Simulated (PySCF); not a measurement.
Gas-phase reaction: 2 N2 + 5 SiH4 ⇌ 4 H3SiNH2 + Si

Method: PySCF energies plus ideal-gas RRHO corrections (1 bar). † marks an energy on the PBE0/def2-TZVP geometry and frequencies; other levels use their own. MP2 and CCSD(T) freeze the core. Open shells (unrestricted): Si (multiplicity 3, electronic degeneracy 9); the rest are closed-shell singlets. Spin-orbit splitting is ignored; it lowers the true energy and changes the entropy of Si. H3SiNH2: computed as isolated molecules; such fragments, hydroxides, amides, oligomers or adducts are transient or little studied in the gas. MP2 isn't extrapolated to the basis-set limit; its ΔH°(298 K) is 223.4 kJ in def2-SVP and 112.7 kJ in def2-TZVPP. CCSD(T) isn't extrapolated to the basis-set limit; its ΔH°(298 K) is 244.9 kJ in def2-SVP and 137.2 kJ in def2-TZVPP. The harmonic model lacks anharmonicity and excited electronic states, which grow with temperature; levels with a mode under 35 cm⁻¹ are left out. Internal rotation in H3SiNH2 is treated as a harmonic vibration of one conformer, which makes the entropy rough.

ΔH° and ΔS° at 298 K: CCSD(T)/def2-TZVPP† 137 kJ, -181 J/K; HF/def2-TZVP† 147 kJ, -181 J/K; M06-2X/def2-TZVP† 88 kJ, -181 J/K; MP2/def2-SVP† 223 kJ, -181 J/K; PBE/def2-SVP 151 kJ, -189 J/K.

Question: With the heat capacities included, give log10 K (1 bar) at 800, 1000, 1200, 1400, 2500 K from CCSD(T)/def2-TZVPP†, HF/def2-TZVP†, M06-2X/def2-TZVP†, MP2/def2-SVP†, PBE/def2-SVP.

Answer: 
```tsv
T (K)	CCSD(T)/def2-TZVPP†	HF/def2-TZVP†	M06-2X/def2-TZVP†	MP2/def2-SVP†	PBE/def2-SVP
800	-18.1	-18.7	-14.9	-23.7	-19.4
1000	-16.1	-16.7	-13.6	-20.6	-17.3
1200	-14.8	-15.2	-12.7	-18.6	-15.9
1400	-13.9	-14.2	-12.0	-17.1	-14.8
2500	-11.1	-11.3	-10.1	-12.9	-11.9
```
